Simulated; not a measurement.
System: HSbOF, charge 0, doublet. HSbOF (SMILES [Sb]([F])[OH], doublet).
B3LYP-D3(BJ)/def2-TZVP minimum from the program:
```
O
H 1 0.9658
Sb 1 1.9629 2 113.20
F 3 1.9386 1 95.46 2 -23.93
```
Charge 0, spin multiplicity 2.

Atomisation energy term by term, kcal/mol (programs: the program). Radicals and triplets start from unrestricted determinants; spin-orbit coupling is neglected. Cores are frozen in correlated methods (noble-gas shells, and filled d and f shells in the p block). Past Kr the def2 sets carry scalar-relativistic core potentials. CBS(X,Y): correlation extrapolated as X^-3, Hartree-Fock from the larger set. A bracket is a step between two methods taken in the basis named. Where a partner has so few electrons that a lower coupled-cluster level is exact, that level stands in. Spin-orbit terms, left out, reach several kcal/mol for Br and I, and more for heavier atoms.

```
term                                     basis  kcal/mol
------------------  --------------------------  --------
Hartree-Fock                        def2-QZVPP    164.50
CCSD correlation    CBS(def2-TZVPP,def2-QZVPP)    113.92
(T)                 CBS(def2-TZVPP,def2-QZVPP)      9.60
CCSDT(Q) - CCSD(T)                    def2-SVP      1.03
sum: De                                            289.0
```
